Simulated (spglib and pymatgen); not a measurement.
Sc2InCu2 in P4/mbm

Space group P4/mbm (No. 127); a = b = 7.175 Å, c = 3.491 Å, α = β = γ = 90.00°

```csv
atom,site,symmetry,x,y,z
Sc,4g,m.2m,0.1673,0.3327,0.0000
In,2b,4/m..,0.5000,0.5000,0.5000
Cu,4h,m.2m,0.3763,0.1237,0.5000
```

All In atoms are moved by 0.15 Å along [001], the rest is kept.

Q: Which space group has the crystal after this change?

A: Tetragonal, point group 4mm (order 8, from 16), Pearson symbol tP10. Geometry alone; nothing is said of energy. Sites in one of the equivalent settings:

Space group P4bm (No. 100); a = 7.175 Å, b = 7.175 Å, c = 3.491 Å, α = 90.00°, β = 90.00°, γ = 90.00°

| atom | site | symmetry | x | y | z |
|---|---|---|---|---|---|
| Sc | 4c | ..m | 0.1673 | 0.3327 | 0.0000 |
| In | 2a | 4.. | 0.0000 | 0.0000 | 0.5430 |
| Cu | 4c | ..m | 0.3763 | 0.1237 | 0.5000 |

Coordinates from mp-1078544 of the Materials Project (computed, not measured). Worked out with spglib and pymatgen to 0.01 Å.
